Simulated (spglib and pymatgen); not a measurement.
Ba$_{5}$Y$_{8}$Mn$_{4}$O$_{21}$: one structure

Space group I4/m (No. 87); a = 14.046 Å, b = 14.046 Å, c = 5.814 Å, α = 90.00°, β = 90.00°, γ = 90.00°

```json
[
 {"atom": "Ba", "site": "2a", "symmetry": "4/m..", "x": "0.0000", "y": "0.0000", "z": "0.0000"},
 {"atom": "Ba", "site": "8h", "symmetry": "m..", "x": "0.4663", "y": "0.1392", "z": "0.0000"},
 {"atom": "Y", "site": "8h", "symmetry": "m..", "x": "0.1699", "y": "0.2488", "z": "0.0000"},
 {"atom": "Y", "site": "8h", "symmetry": "m..", "x": "0.1407", "y": "0.0897", "z": "0.5000"},
 {"atom": "Mn", "site": "8h", "symmetry": "m..", "x": "0.2481", "y": "0.0403", "z": "0.0000"},
 {"atom": "O", "site": "2b", "symmetry": "4/m..", "x": "0.0000", "y": "0.0000", "z": "0.5000"},
 {"atom": "O", "site": "8h", "symmetry": "m..", "x": "0.0384", "y": "0.3727", "z": "0.0000"},
 {"atom": "O", "site": "16i", "symmetry": "1", "x": "0.0480", "y": "0.1774", "z": "0.2511"},
 {"atom": "O", "site": "16i", "symmetry": "1", "x": "0.2561", "y": "0.1495", "z": "0.2509"}
]
```

Question: Which reflections appear in the electron diffraction pattern down [010]?

Answer: one of each Friedel pair, out to 0.57 1/Å (kinematic intensities, thin crystal, no double diffraction; above 0.5 % of the strongest):

```
hkl     g (1/Å)  d (Å)  I (%)
------  -------  -----  -----
301       0.274  3.646    2.1
3 0 -1    0.274  3.646    2.1
400       0.285  3.511    0.7
002       0.344  2.907    100
202       0.372  2.686    2.6
2 0 -2    0.372  2.686    2.6
501       0.395  2.529    4.8
5 0 -1    0.395  2.529    4.8
600       0.427  2.341    1.8
701       0.527  1.897    1.4
7 0 -1    0.527  1.897    1.4
303       0.558  1.791    0.5
3 0 -3    0.558  1.791    0.5
800       0.570  1.756    6.3
```

Structure: Materials Project mp-1199104, relaxed with DFT. (spglib and pymatgen; tolerance 0.01 Å.)
